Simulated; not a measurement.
Output of an unnamed-code run (abridged):

```
WARN dft: RAYON_NUM_THREADS=1 ignored (pool sized by the plan → 1); use --threads N
Pseudopotentials: kind: paw
Pseudopotential: Cr, paw, valence charge 14
Pseudopotential: I, paw, valence charge 17
Crystal: 8 atoms, lattice volume = 212.780 Å³
Basis set: ecut = 420 eV, 4171 PW (Γ), exchange–correlation on 96×96×96 points (8 copies of the dense FFT grid, shifted against one another)
Bands: 82, of which v1, the nominal top of the filled ones, is band 65 counted from 1 (64 counted from 0)
Symmetry: 6 space group operations
Space group: R-3 (ITA 148), of the structure as read, at distance tolerance 6.0e-5 Å
Magnetic group: BNS 148.17 (UNI 1247), of the structure as read, at distance tolerance 6.0e-5 Å
k-points: 6 of 27
PAW frozen core: Cr, regenerated for the run's functional, and the local potential with it
PAW frozen core: I, regenerated for the run's functional, and the local potential with it
Initial density: superposition of atomic densities (chi_scale 0.1, normalization cell, long waves kept (reshape's long-wave potential 0.05 eV rms))
Starting moments: Σ|m| = 6 μB on 2 of 8 sites
Initial wavefunctions: pseudopotential atomic-orbital guess
Eigensolver: davidson
Functional: x = pbesol(κ = 0.804, μ = 0.12345679012345678), c = pbesol(β = 0.046)
SCF iter   1: F=—  HF=-51297.573400 eV  |F-HF|=—  |Δ(HF+E_count)|=         —  Δρ=3.42e-2 (↑3.42e-2 ↓1.97e-2)  dr2=1.51e1  dr2_m=4.95e-1  M=5.957 μB ∫|m|=6.610 μB  β_m=0.30  ethr=3.10e-3  ⟨swp⟩=8.1  Hψ=4185  notcnv=0  defer=10
Mixer restart at iter 1: flushing history
all-band conjugate gradients solve this SCF's bands
preconditioner: auto → Resta (q_TF=auto, 2.513 Å⁻¹)
spin=Collinear: Resta preconditioning applied to the charge; magnetization (m = ρ↑ − ρ↓) channel mixes plain (no charge-response kernel on spin).
SCF iter   2: F=—  HF=-51295.715061 eV  |F-HF|=—  |Δ(HF+E_count)|=    1.86e0  Δρ=1.72e-2 (↑1.72e-2 ↓1.51e-2)  dr2=3.90e0  dr2_m=2.15e-1  M=6.004 μB ∫|m|=6.664 μB  β_m=0.42  ethr=3.10e-3  ⟨swp⟩=3.0  Hψ=1394  notcnv=0  defer=84
SCF iter   3: F=—  HF=-51294.814249 eV  |F-HF|=—  |Δ(HF+E_count)|=   9.01e-1  Δρ=8.15e-3 (↑8.03e-3 ↓8.15e-3)  dr2=3.36e-1  dr2_m=7.76e-2  M=6.002 μB ∫|m|=6.791 μB  β_m=0.52  ethr=3.00e-3  ⟨swp⟩=2.7  Hψ=1348  notcnv=0  defer=84
SCF iter   4: F=—  HF=-51294.868355 eV  |F-HF|=—  |Δ(HF+E_count)|=   5.41e-2  Δρ=3.90e-3 (↑2.57e-3 ↓3.90e-3)  dr2=8.29e-2  dr2_m=7.94e-3  M=6.001 μB ∫|m|=6.846 μB  β_m=0.72  ethr=2.58e-4  ⟨swp⟩=3.2  Hψ=1473  notcnv=0  defer=84
SCF iter   5: F=—  HF=-51294.895078 eV  |F-HF|=—  |Δ(HF+E_count)|=   2.67e-2  Δρ=8.55e-4 (↑8.55e-4 ↓6.52e-4)  dr2=1.56e-3  dr2_m=7.54e-4  M=6.001 μB ∫|m|=6.870 μB  β_m=0.85  ethr=6.38e-5  ⟨swp⟩=3.2  Hψ=1424  notcnv=0  defer=84
SCF iter   6: F=—  HF=-51294.895546 eV  |F-HF|=—  |Δ(HF+E_count)|=   4.67e-4  Δρ=5.47e-4 (↑5.47e-4 ↓3.03e-4)  dr2=1.88e-3  dr2_m=3.32e-5  M=6.001 μB ∫|m|=6.881 μB  β_m=0.93  ethr=1.20e-6  ⟨swp⟩=2.0  Hψ=1422  notcnv=0  defer=84
SCF iter   7: F=—  HF=-51294.895630 eV  |F-HF|=—  |Δ(HF+E_count)|=   8.40e-5  Δρ=5.51e-5 (↑3.82e-5 ↓5.51e-5)  dr2=2.77e-5  dr2_m=3.65e-7  M=6.001 μB ∫|m|=6.877 μB  β_m=0.96  ethr=1.20e-6  ⟨swp⟩=2.0  Hψ=1227  notcnv=0  defer=84
SCF iter   8: F=—  HF=-51294.895642 eV  |F-HF|=—  |Δ(HF+E_count)|=   1.22e-5  Δρ=3.71e-5 (↑3.71e-5 ↓1.44e-5)  dr2=6.68e-6  dr2_m=4.54e-7  M=6.001 μB ∫|m|=6.877 μB  β_m=0.98  ethr=2.13e-8  ⟨swp⟩=3.0  Hψ=1865  notcnv=0  defer=84
SCF iter   9: F=—  HF=-51294.895642 eV  |F-HF|=—  |Δ(HF+E_count)|=   3.98e-7  Δρ=8.42e-6 (↑8.42e-6 ↓4.45e-6)  dr2=3.78e-7  dr2_m=1.50e-8  M=6.001 μB ∫|m|=6.877 μB  β_m=0.94  ethr=5.14e-9  ⟨swp⟩=2.8  Hψ=1631  notcnv=0  defer=84
SCF iter  10: F=—  HF=-51294.895642 eV  |F-HF|=—  |Δ(HF+E_count)|=   1.04e-7  Δρ=7.06e-6 (↑7.06e-6 ↓3.30e-6)  dr2=2.95e-7  dr2_m=7.55e-9  M=6.001 μB ∫|m|=6.877 μB  β_m=0.89  ethr=2.91e-10  ⟨swp⟩=2.0  Hψ=1766  notcnv=0  defer=84
SCF iter  11: F=—  HF=-51294.895642 eV  |F-HF|=—  |Δ(HF+E_count)|=   1.10e-8  Δρ=2.76e-6 (↑2.76e-6 ↓1.53e-6)  dr2=5.42e-8  dr2_m=8.36e-10  M=6.001 μB ∫|m|=6.877 μB  β_m=0.94  ethr=2.27e-10  ⟨swp⟩=1.5  Hψ=1033  notcnv=0  defer=84
SCF iter  12: F=-51294.895642 eV  HF=-51294.895642 eV  |F-HF|=2.53e-9  |Δ(HF+E_count)|=  3.35e-10  Δρ=7.33e-7 (↑7.33e-7 ↓3.97e-7)  dr2=2.95e-9  dr2_m=6.33e-11  M=6.001 μB ∫|m|=6.877 μB  ethr=4.17e-11  ⟨swp⟩=13.5  Hψ=4580  notcnv=0
SCF 1 converged in 12 iterations: F = -51294.895642 eV  dr2 = 2.95e-9
SCF converged after 12 iterations
Magnetization: 6.0007 μB (68.0004 up, 61.9996 down)
Absolute magnetization: 6.8602 μB (∫|ρ↑−ρ↓|, with the PAW one-centre terms)
Spin contamination: 0.1973 ħ² per cell (⟨S²⟩ above its minimum at these occupations)
Per-site moments (μB) at R_I (Å): [(2.835712648965849, 1.0959314278141605), (2.835712648965849, 1.0959314278141605), (-0.03392766786331153, 1.0959314278141608), (-0.033927667863311875, 1.0959314278141605), (-0.033927667863311486, [...]
Free energy (F): -51294.895642 eV
Harris-Foulkes:  -51294.895642 eV  (|F-HF|=2.53e-9)
Internal energy: -51294.895117 eV  (E = F + TS)
E sigma→0 (E₀):  -51294.895379 eV
Entropy (-TS):   -0.000526 eV (-0.066 meV/atom)
Fermi energy:    10.917650 eV
--- Per-component energies (eV) ---
  E_band       = -2401.686972
  E_kinetic    = 1570.676172
  E_local      = -14775.803210  (includes V_loc(G=0)·N_el)
  E_nonlocal   = 804.131536
  E_hartree    = 6741.319340
  E_xc         = -876.629173
  E_vxc        = -963.900069  (∫ρ·V_xc dr)
  E_paw        = -30610.055286  (= ΣΔE_a)
  E_vpaw       = -2519.412758  (= ΣTr[D̂ρ^β])
  E_aug_tail   = -0.013316  (compensation charges beyond the density's cutoff)
  E_ewald      = -14151.313994
  E_core_change = 2.792815  (= ΣΔE_core)
  E_smearing   = -0.000526  (= −TS)
  E_closure    = -0.000000  (closes the sum)
  Σ components = -51294.895642   (vs F -51294.895642, Δ=0.00e0)
--- Forces (eV/Å), atoms counted from 1 ---
  atom   1  Cr     0.00000000     0.00000000     0.02300647
  atom   2  Cr    -0.00000000    -0.00000000    -0.02300647
  atom   3  I     -0.00697419    -0.14112594    -0.50197917
  atom   4  I      0.12570572     0.06452310    -0.50197918
  atom   5  I     -0.11873153     0.07660275    -0.50197918
  atom   6  I      0.00697419     0.14112594     0.50197917
  atom   7  I     -0.12570572    -0.06452310     0.50197918
  atom   8  I      0.11873153    -0.07660275     0.50197918
  max |Σ_I F_I| component: 2.22e-16 eV/Å
--- Stress (GPa, compression-positive) ---
        5.937377       0.000000      -0.000000
       -0.000000       5.937377      -0.000000
        0.000000      -0.000000       5.385680
  P = ⅓ Tr σ = 5.7535 GPa (57.535 kbar)
  The stress holds the Pulay correction. Without it, at fixed plane waves, as pw.x and ABINIT print it: P = 5.7222 GPa
--- Band table (eV; the first three rows and the last of 12) ---
  k-point 0 ↑: bands = ["-62.0079", "-62.0074", "-34.5681", "-34.5628", "-34.5628", "-34.5598", "-34.5598", "-34.5544", "-34.5471", "-34.5471", "-34.5471", "-34.5469", "-34.5458", "-34.5458", "-34.4678", "-34.4678", "-34.4676", "-34.4676", [...]
  k-point 1 ↑: bands = ["-62.0078", "-62.0075", "-34.5675", "-34.5651", "-34.5635", "-34.5587", "-34.5578", "-34.5552", "-34.5478", "-34.5472", "-34.5470", "-34.5462", "-34.5460", "-34.5457", "-34.4684", "-34.4683", "-34.4678", "-34.4672", [...]
  k-point 2 ↑: bands = ["-62.0078", "-62.0075", "-34.5671", "-34.5649", "-34.5643", "-34.5582", "-34.5578", "-34.5556", "-34.5479", "-34.5474", "-34.5470", "-34.5462", "-34.5457", "-34.5456", "-34.4687", "-34.4680", "-34.4678", "-34.4675", [...]
  k-point 5 ↓: bands = ["-59.0781", "-59.0778", "-34.5741", "-34.5729", "-34.5722", "-34.5713", "-34.5700", "-34.5693", "-34.5650", "-34.5647", "-34.5645", "-34.5633", "-34.5631", "-34.5629", "-34.4728", "-34.4724", "-34.4716", "-34.4714", [...]
```

The structure:

```xyz
8
Lattice="3.2203 1.8592 5.9232 -3.2203 1.8592 5.9232 0.0000 -3.7185 5.9232" Properties=species:S:1:pos:R:3 pbc="T T T"
Cr     0.0000     0.0000     5.9231
Cr     0.0000     0.0000    11.8464
I     -2.1479     0.0019     7.4869
I      1.0724    -1.8611     7.4869
I      1.0756     1.8592     7.4869
I      2.1479    -0.0019    10.2826
I     -1.0724     1.8611    10.2826
I     -1.0756    -1.8592    10.2826
```
Moments meant for the start (each program seeds them in its own way; μB, in the order of the atoms Cr Cr I I I I I I): 3.0 3.0 0.0 0.0 0.0 0.0 0.0 0.0.

### Question
Write an input that gives this output.

### Answer
Other spellings and defaults could give the same log, and not every line can be read from it. The input that was run (DFT, PBEsol, plane waves, PAW files made with PBE):

Input for the unnamed code:
```yaml
crystal:
  lattice:
    - [3.220275, 1.859227, 5.923172]
    - [-3.220275, 1.859227, 5.923172]
    - [0.000000, -3.718452, 5.923172]
  atoms:
    - { symbol: Cr, position: [0.333330, 0.333330, 0.333330], spin: 3.0 }
    - { symbol: Cr, position: [0.666670, 0.666670, 0.666670], spin: 3.0 }
    - { symbol: I, position: [0.088000, 0.755000, 0.421000] }
    - { symbol: I, position: [0.421000, 0.088000, 0.755000] }
    - { symbol: I, position: [0.755000, 0.421000, 0.088000] }
    - { symbol: I, position: [0.912000, 0.245000, 0.579000] }
    - { symbol: I, position: [0.579000, 0.912000, 0.245000] }
    - { symbol: I, position: [0.245000, 0.579000, 0.912000] }
basis:
  ecutwfc: 420.0 eV
kpoints:
  mp_grid: { grid: [3, 3, 3] }
hamiltonian:
  xc: pbesol
  pseudopotentials: { paw: { folder: ./paw }, kind: paw }
magnetization:
  spin_polarized: true
scf:
  occupations: { method: fermi_dirac, width: 0.05 eV }
output:
  forces: true
  eigenvalues: true
  stress: true
```

The starting cell was generated: these elements placed on a structure prototype, without a prior relaxation; it need not be a known phase or ordering of this composition. Its lattice was rescaled by a random factor within 2.5 % of one. Spin-orbit coupling is off. The magnetic order is the one reached from the typed start; others were not searched systematically. With a pressure of about 6 GPa the cell is away from its equilibrium volume at this level. The unnamed code's pressure includes its estimate of the finite-basis (Pulay) stress.

The unnamed code is a first-principles code.
